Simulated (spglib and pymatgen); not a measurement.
A powder of Li2Si is trigonal.

Simulated powder pattern, Mo Kα, λ = 0.71073 Å (kinematic, ideal powder, no thermal factors, no anomalous dispersion; the 18 strongest lines at most, above 1 %, up to 2θ = 45°):

| 2θ (°) | I/Imax (%) |
|---|---|
| 6.64 | 29 |
| 11.07 | 100 |
| 11.72 | 33 |
| 13.31 | 8.4 |
| 18.84 | 57 |
| 18.99 | 47 |
| 20.00 | 9.4 |
| 20.87 | 22 |
| 21.91 | 15 |
| 23.14 | 10 |
| 24.84 | 7.4 |
| 26.88 | 17 |
| 27.63 | 14 |
| 28.26 | 9.2 |
| 29.05 | 13 |
| 32.94 | 11 |
| 33.03 | 18 |
| 34.19 | 10 |

Problem. What lattice and cell parameters give these lines?

Solution. Centring R, a = b = 4.342 Å, c = 18.397 Å, α = β = 90.00°, γ = 120.00°. Lines: 6.64° (0003), 11.07° (1 0 -1 1), 11.72° (0 1 -1 2), 13.31° (0006), 18.84° (1 1 -2 0), 18.99° (1 0 -1 7), 20.00° (1 1 -2 3), 20.87° (0 1 -1 8), 21.91° (0 2 -2 1), 23.14° (1 1 -2 6), 24.84° (1 0 -1 10), 26.88° (0 2 -2 7), 27.63° (1 1 -2 9), 28.26° (2 0 -2 8), 29.05° (2 1 -3 1), 32.94° (3 0 -3 0), 33.03° (2 1 -3 7), 34.19° (1 2 -3 8). The structure behind the pattern has space group R-3m, hexagonal axes (No. 166); the lines alone need not fix it.

Coordinates from mp-27705 of the Materials Project (computed, not measured). By spglib and pymatgen, symprec 0.01 Å.
